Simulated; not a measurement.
## Lattice dynamics of (SrS)1(CaSe)2 [001] superlattice, started as rocksalt type

Aim: the vibrations of (SrS)1(CaSe)2 [001] superlattice, started as rocksalt type, their spectra, and whether the structure is stable.

Calculated with an electronic-structure code; DFT PBEsol, scalar-relativistic, plane waves, PAW.

Report form: the programs' logs are mostly left out.

The structure was built from a prototype and need not be the compound's stable phase.

## 1. Set-up

Symmetry: I4/mmm, No. 139, tetragonal system. The conventional cell has a = 4.210 Å, b = 4.210 Å, c = 17.860 Å, α = 90.00°, β = 90.00°, γ = 90.00°. Nearest to Ca lie 1 S at 2.98 Å and 5 Se at 2.98 Å. Nearest to S lie 2 Ca at 2.98 Å and 4 Sr at 2.98 Å. Se has 1 Sr at 2.98 Å and 5 Ca at 2.98 Å nearest. Sr has 2 Se at 2.98 Å and 4 S at 2.98 Å nearest. Farther neighbours and most contacts between anions are not listed.

## 2. Relaxation

Harmonic phonons are second derivatives at a point where the forces vanish, and they are wanted at zero stress, so atoms and cell are relaxed first.

Input file input.yaml:

```yaml
crystal:
  lattice:
    - [2.97667, 2.97667, 0.0]
    - [-2.97667, 2.97667, 0.0]
    - [2.97667, 0.0, 8.93]
  atoms:
    - { symbol: Ca, position: [0.333333, 0.666667, 0.333333] }
    - { symbol: Ca, position: [0.666667, 0.333333, 0.666667] }
    - { symbol: S, position: [0.5, 0.5, 0.0] }
    - { symbol: Se, position: [0.833333, 0.166667, 0.333333] }
    - { symbol: Se, position: [0.166667, 0.833333, 0.666667] }
    - { symbol: Sr, position: [0.0, 0.0, 0.0] }
kpoints:
  mp_grid: { grid: [6, 6, 6] }
hamiltonian:
  xc: pbesol
scf:
  occupations: { method: gaussian, width: 0.02 }
output:
  forces: true
  stress: true
  eigenvalues: true
  write_density: true
  write_potential: true
  elf: true
  volumetric_format: npy
relax:
  adjacent_minimum: "off"
  f_tol: 0.005
  max_steps: 80
  cell: { stress_tol: 0.05 }
```

Launch:

```
$ dft run input.yaml --threads 4 --pin off --max-ram 14336MiB --backend cpu --events-out ev --progress --plain --runs-dir out
```

It took 24 s on 4 threads of Arm Neoverse V1, shared host; peak memory 0.61 GiB; 93 s of CPU time.

The steps of the relaxation:

| step | energy less that of the first step (eV) | largest force component (eV/Å) | pressure (GPa) | volume (Å³) |
| --- | --- | --- | --- | --- |
| 1 | 0.0000 | 0.4248 | -1.10 | 158.25 |
| 2 | 0.0362 | 0.6443 | 0.44 | 152.88 |
| 3 | -0.0486 | 0.0156 | -0.07 | 154.62 |
| 4 | -0.0489 | 0.0040 | -0.01 | 154.42 |
| 5 | -0.0489 | 0.0008 | 0.00 | 154.39 |
| 6* | -0.0488 | 0.0008 | 0.00 | 154.39 |

Relaxation steps marked * repeat the geometry before them on a plane-wave basis chosen anew for their cell, so energy and pressure can jump there. Relaxation step 2 was tried and not accepted.

The run keeps the 16 symmetry operations that it works with, so distortions that break them were not tested.

| conventional cell, symmetrised | before | after | change |
| --- | --- | --- | --- |
| a (Å) | 4.210 | 4.174 | -0.8 % |
| b (Å) | 4.210 | 4.174 | -0.8 % |
| c (Å) | 17.860 | 17.721 | -0.8 % |
| volume (Å³/atom) | 26.37 | 25.73 | -2.4 % |

The atoms that moved most (Å, as changes of fractional coordinates times the final cell):

| atom | dx | dy | dz | length |
| --- | --- | --- | --- | --- |
| Se4 | 0.000 | 0.000 | 0.064 | 0.064 |
| Se5 | 0.000 | 0.000 | -0.064 | 0.064 |
| Ca2 | 0.000 | 0.000 | 0.042 | 0.042 |
| Ca1 | 0.000 | 0.000 | -0.042 | 0.042 |

Final coordinates:

```xyz
6
Lattice="2.9517 2.9517 0.0000 -2.9517 2.9517 0.0000 2.9517 0.0000 8.8603" Properties=species:S:1:pos:R:3 pbc="T T T"
Ca    0.0000    2.9517    2.9116
Ca    2.9517    2.9517    5.9487
S     0.0000    2.9517    0.0000
Se    2.9517    2.9517    3.0173
Se    0.0000    2.9517    5.8431
Sr    0.0000    0.0000    0.0000
```

This step gave:

```yaml
pressure: 0.003535 GPa
gap_on_the_k_mesh: 1.986 eV
volume_per_atom: 25.73 Å³
direct_gap_on_mesh: 2.171 eV
```

ELF in the ac plane of the conventional cell at fractional y = 0.000, with atoms of Ca and S and Se and Sr within 0.2 Å of it. It is the smooth field of the valence electrons, not physical close to the nuclei.

Values, 24 rows by 14 columns, each cell a mean:
```
0.59 0.75 0.78 0.52 0.14 0.04 0.05 0.05 0.04 0.05 0.29 0.67 0.79 0.66
0.38 0.32 0.21 0.10 0.05 0.04 0.04 0.04 0.04 0.04 0.07 0.15 0.27 0.36
0.69 0.68 0.66 0.60 0.46 0.25 0.09 0.07 0.15 0.34 0.53 0.64 0.68 0.69
0.41 0.58 0.76 0.79 0.72 0.49 0.18 0.11 0.31 0.62 0.77 0.79 0.70 0.49
0.45 0.61 0.76 0.78 0.70 0.45 0.16 0.10 0.28 0.59 0.75 0.78 0.71 0.52
0.71 0.70 0.66 0.55 0.37 0.17 0.07 0.05 0.10 0.26 0.46 0.61 0.68 0.71
0.36 0.30 0.17 0.08 0.04 0.04 0.05 0.05 0.05 0.04 0.05 0.11 0.23 0.34
0.82 0.83 0.71 0.34 0.06 0.05 0.08 0.09 0.07 0.04 0.14 0.53 0.80 0.83
0.82 0.81 0.67 0.29 0.05 0.05 0.08 0.09 0.07 0.04 0.13 0.48 0.76 0.82
0.30 0.25 0.15 0.08 0.05 0.05 0.05 0.05 0.05 0.05 0.07 0.11 0.20 0.28
0.77 0.76 0.72 0.62 0.43 0.20 0.07 0.04 0.11 0.30 0.53 0.68 0.74 0.76
0.32 0.58 0.82 0.84 0.72 0.42 0.12 0.07 0.24 0.58 0.79 0.85 0.75 0.43
0.50 0.69 0.83 0.82 0.69 0.39 0.11 0.06 0.22 0.54 0.76 0.84 0.79 0.58
0.64 0.63 0.58 0.49 0.32 0.14 0.05 0.04 0.09 0.22 0.40 0.54 0.61 0.63
0.42 0.35 0.20 0.07 0.04 0.04 0.05 0.06 0.05 0.04 0.04 0.12 0.28 0.40
0.81 0.84 0.75 0.37 0.07 0.05 0.08 0.09 0.07 0.04 0.16 0.58 0.82 0.83
0.81 0.78 0.60 0.25 0.04 0.04 0.08 0.08 0.06 0.03 0.10 0.42 0.71 0.80
0.31 0.26 0.19 0.13 0.08 0.05 0.04 0.04 0.05 0.06 0.10 0.15 0.23 0.29
0.77 0.77 0.74 0.66 0.48 0.24 0.09 0.06 0.14 0.35 0.57 0.71 0.76 0.77
0.32 0.52 0.74 0.78 0.72 0.48 0.18 0.11 0.30 0.62 0.76 0.78 0.67 0.41
0.56 0.67 0.78 0.78 0.70 0.46 0.17 0.11 0.29 0.59 0.75 0.79 0.74 0.60
0.56 0.55 0.52 0.46 0.33 0.17 0.07 0.05 0.11 0.25 0.40 0.50 0.54 0.55
0.52 0.46 0.32 0.14 0.04 0.03 0.04 0.04 0.03 0.03 0.07 0.22 0.40 0.50
0.41 0.67 0.81 0.60 0.18 0.04 0.05 0.06 0.04 0.07 0.36 0.75 0.79 0.53
```
Columns run along a (4.2 Å), rows up along c (17.7 Å), edges of the conventional cell, whose origin can differ from the input's. Atoms in or near the plane, at fractional coordinates: Ca at (0.00, 0.66), Ca at (0.00, 0.34), S at (0.00, 0.50), Se at (0.00, 0.17), Se at (0.00, 0.83), Sr at (0.00, 0.00).

Electrostatic potential energy in the ac plane of the conventional cell at fractional y = 0.000, with atoms of Ca and S and Se and Sr within 0.2 Å of it. With pseudopotentials it is smooth inside the atoms' cores, unlike the true potential.

Ten even steps from '0' (-52 eV) to '9' (11 eV), each cell a mean:
```
01479999998620
88899999999988
88999999999988
77689999999767
77689999999767
88999999999998
78899999999988
02579999998631
12589999998741
88999999999988
88999999999998
44589999999744
44699999999854
89999999999999
77899999999887
01479999998630
23689999998742
88999999999998
78899999999987
87689999999767
76789999999767
89999999999998
67899999999887
00378999998510
```
Columns run along a (4.2 Å; values clipped at the 3rd and 97th percentile), rows up along c (17.7 Å), edges of the conventional cell, whose origin can differ from the input's. Atoms in or near the plane, at fractional coordinates: Ca at (0.00, 0.66), Ca at (0.00, 0.34), S at (0.00, 0.50), Se at (0.00, 0.17), Se at (0.00, 0.83), Sr at (0.00, 0.00).

Valence density in the ac plane of the conventional cell at fractional y = 0.000, with atoms of Ca and S and Se and Sr within 0.2 Å of it. It is the smooth field of the valence electrons, not physical close to the nuclei.

Ten steps, logarithmic in the rise over the least value, from '_' (0 e/Å³) to '@' (24 e/Å³), each cell a mean:
```
====--::____________..--==++
::....__________________....
::::....______________....::
@@##==::..__________..--++%%
@@##==::..__________..--++%%
::::..________________....::
::..____________________..::
****==..______________::++**
**++--..______________::==**
....____________________....
::::....______________..::::
::----::..__________..::----
------::..__________..::----
......________________......
::::..__________________..::
****==::____________..--++**
**++--..______________::==++
....______________________..
--::::..______________..::--
@@##==::..__________..--**@@
%%**--::..__________..::==##
......__________________....
--::..________________..::::
==++==::____________..--==++
```
Columns run along a (4.2 Å), rows up along c (17.7 Å), edges of the conventional cell, whose origin can differ from the input's. Atoms in or near the plane, at fractional coordinates: Ca at (0.00, 0.66), Ca at (0.00, 0.34), S at (0.00, 0.50), Se at (0.00, 0.17), Se at (0.00, 0.83), Sr at (0.00, 0.00).

In this step the volume went from 26.37 to 25.73 Å³/atom.

## 3. Relaxing to small forces for the phonons

Phonons need a cell at rest on their own settings, so the relaxation is repeated with tight tolerances on forces and stress on the k mesh and occupations of the first response run.

Input file input.yaml:

```yaml
crystal:
  lattice:
    - [2.9517026615, 2.9517026615, 0.0]
    - [-2.9517026615, 2.9517026615, 0.0]
    - [2.9517026615, 0.0, 8.8603298613]
  atoms:
    - { symbol: Ca, position: [0.3356938716, 0.6643061284, 0.3286122568] }
    - { symbol: Ca, position: [0.6643061284, 0.3356938716, 0.6713877432] }
    - { symbol: S, position: [0.5, 0.5, 0.0] }
    - { symbol: Se, position: [0.8297315317, 0.1702684683, 0.3405369367] }
    - { symbol: Se, position: [0.1702684683, 0.8297315317, 0.6594630633] }
    - { symbol: Sr, position: [0.0, 0.0, 0.0] }
kpoints:
  mp_grid: { grid: [8, 8, 8] }
hamiltonian:
  xc: pbesol
scf:
  occupations: { method: fixed }
output:
  forces: true
  stress: true
  eigenvalues: true
relax:
  adjacent_minimum: "off"
  f_tol: 0.001
  max_steps: 60
  cell: { stress_tol: 0.01 }
```

It took 14 s on 4 threads; peak memory 0.67 GiB; 56 s of CPU time.

Little changed from the start: no atom moved by 0.005 Å and no cell edge by 0.1 %.

Numbers from this step:

```
pressure           : 5.40e-4 GPa
direct gap on mesh : 2.165 eV
```

The largest force component left is 0.63 meV/Å and the pressure is 0.001 GPa, within the tolerances set. The cell now holds 25.73 Å³/atom.

## 4. Zone-centre response

The zone centre is the only wavevector solved here; it holds the modes that light can see, as far as symmetry allows. The response to a homogeneous field gives the Born charges and the dielectric tensor, and its change with displacement the Raman tensors.

Input file input.yaml:

```yaml
crystal:
  lattice:
    - [2.9517026615, 2.9517026615, 0.0]
    - [-2.9517026615, 2.9517026615, 0.0]
    - [2.9517026615, 0.0, 8.8603298613]
  atoms:
    - { symbol: Ca, position: [0.3356938716, 0.6643061284, 0.3286122568] }
    - { symbol: Ca, position: [0.6643061284, 0.3356938716, 0.6713877432] }
    - { symbol: S, position: [0.5, 0.5, 0.0] }
    - { symbol: Se, position: [0.8297315316, 0.1702684683, 0.3405369367] }
    - { symbol: Se, position: [0.1702684683, 0.8297315316, 0.6594630633] }
    - { symbol: Sr, position: [0.0, 0.0, 0.0] }
kpoints:
  mp_grid: { grid: [8, 8, 8] }
hamiltonian:
  xc: pbesol
scf:
  occupations: { method: fixed }
output:
  eigenvalues: true
phonons:
  method: dfpt
  dielectric: true
  rigid_motions: translations
  raman: true
```

It took 48 min on 4 threads; peak memory 6.6 GiB.

Numbers from this step:

```
sum-rule residual before enforcement                    : 1.84e-4 eV/Å²
miss of the charge sum rule                             : 0.01892 e
estimated error of the dielectric tensor                : 0.02073
estimated error of the Born charges                     : 0.02227 e
point group                                             : 4/mmm
highest optical mode at the zone centre (no LO-TO term) : 209.4 cm⁻¹
lowest optical zone-centre mode                         : 72.72 cm⁻¹
mean high-frequency dielectric constant                 : 5.506
largest Born charge (third of the trace)                : -2.466 e
mean static dielectric constant                         : 12.17
top of the zone-centre spectrum with the field          : 274.8 cm⁻¹
```

Without the LO-TO term. Patterns of degenerate modes are one choice out of their space. The modes at Γ (shares of kinetic energy by element, %):

| mode | frequency (cm⁻¹) | symmetry | Ca % | S % | Se % | Sr % |
| --- | --- | --- | --- | --- | --- | --- |
| 1 | 0.0 | acoustic | 22 | 9 | 44 | 24 |
| 2 | 0.0 | acoustic | 22 | 9 | 44 | 24 |
| 3 | 0.0 | acoustic | 22 | 9 | 44 | 24 |
| 4 | 72.7 | Eu | 7 | 12 | 27 | 54 |
| 5 | 72.7 | Eu | 7 | 12 | 27 | 54 |
| 6 | 73.5 | Eg | 29 | 0 | 71 | 0 |
| 7 | 73.5 | Eg | 29 | 0 | 71 | 0 |
| 8 | 153.4 | A1g | 0 | 0 | 100 | 0 |
| 9 | 157.4 | A2u | 9 | 2 | 21 | 67 |
| 10 | 173.8 | A2u | 62 | 16 | 21 | 1 |
| 11 | 177.0 | Eu | 70 | 0 | 29 | 1 |
| 12 | 177.0 | Eu | 70 | 0 | 29 | 1 |
| 13 | 179.2 | Eg | 71 | 0 | 29 | 0 |
| 14 | 179.2 | Eg | 71 | 0 | 29 | 0 |
| 15 | 183.7 | A1g | 100 | 0 | 0 | 0 |
| 16 | 193.1 | A2u | 6 | 73 | 13 | 7 |
| 17 | 209.4 | Eu | 0 | 79 | 0 | 21 |
| 18 | 209.4 | Eu | 0 | 79 | 0 | 21 |

Displacements in mode 5 (72.7 cm⁻¹), the largest set to 1:
```
Ca1 -0.38  0.00  0.00
Ca2 -0.38  0.00  0.00
S3   0.78  0.00  0.00
Se4 -0.52  0.00  0.00
Se5 -0.52  0.00  0.00
Sr6  1.00  0.00  0.00
```

Displacements in mode 6 (73.5 cm⁻¹), the largest set to 1:
```
Ca1 -0.89  0.00  0.00
Ca2  0.89  0.00  0.00
S3   0.00  0.00  0.00
Se4 -1.00  0.00  0.00
Se5  1.00  0.00  0.00
Sr6  0.00  0.00  0.00
```

Optical modes at the zone centre, without and with the macroscopic field of the longitudinal modes; each column is sorted by frequency, so a row need not hold one and the same mode. Modes with and without the field, by row:

| rank among optical modes | no field (cm⁻¹) | q along (1, 0, 0) (cm⁻¹) | q along (0, 0, 1) (cm⁻¹) |
| --- | --- | --- | --- |
| 1 | 72.7 | 72.7 | 72.7 |
| 2 | 72.7 | 73.5 | 72.7 |
| 3 | 73.5 | 73.5 | 73.5 |
| 4 | 73.5 | 74.2 | 73.5 |
| 5 | 153.4 | 153.4 | 153.4 |
| 6 | 157.4 | 157.4 | 158 |
| 7 | 173.8 | 173.8 | 177 |
| 8 | 177 | 177 | 177 |
| 9 | 177 | 179.2 | 179.2 |
| 10 | 179.2 | 179.2 | 179.2 |
| 11 | 179.2 | 183.7 | 183.7 |
| 12 | 183.7 | 193.1 | 191.7 |
| 13 | 193.1 | 194.7 | 209.4 |
| 14 | 209.4 | 209.4 | 209.4 |
| 15 | 209.4 | 274.8 | 264.1 |

Born charge (rows field, columns displacement) (e), principal values of the symmetric part by kind of site:

| atom | atoms with these values | low | middle | high | mean |
| --- | --- | --- | --- | --- | --- |
| Ca1 | 2 | 2.30 | 2.38 | 2.38 | 2.35 |
| S3 | 1 | -2.62 | -2.39 | -2.39 | -2.47 |
| Se4 | 2 | -2.37 | -2.37 | -2.23 | -2.32 |
| Sr6 | 1 | 2.36 | 2.36 | 2.48 | 2.40 |

In full for Sr6:

```
2.36 0.00 0.00
0.00 2.36 0.00
0.00 0.00 2.48
```

High-frequency dielectric tensor:

```
5.51 0.00 0.00
0.00 5.51 0.00
0.00 0.00 5.49
```

Static dielectric tensor (ions relaxed, fixed cell):

```
11.96  0.00  0.00
 0.00 11.96  0.00
 0.00  0.00 12.59
```

Transverse modes. Infrared lines, with heights relative to the strongest:

| position (cm⁻¹) | relative intensity |
| --- | --- |
| 73 | 2.1 |
| 74 | 0.0 |
| 153 | 0.0 |
| 157 | 3.0 |
| 174 | 76 |
| 177 | 100 |
| 179 | 0.0 |
| 184 | 0.0 |
| 193 | 5.3 |
| 209 | 65 |

(Continued in part 2 of 2.)

[Logs are printed without paths, hosts, clocks, repeated set-up lines and the standing remarks that a program may print on its own settings, such as how far it seeks lower states.]

[Hosts, paths, dates, database ids (printed as entryN), source tags and the programs' standing remarks are cut or masked in the printed files.]
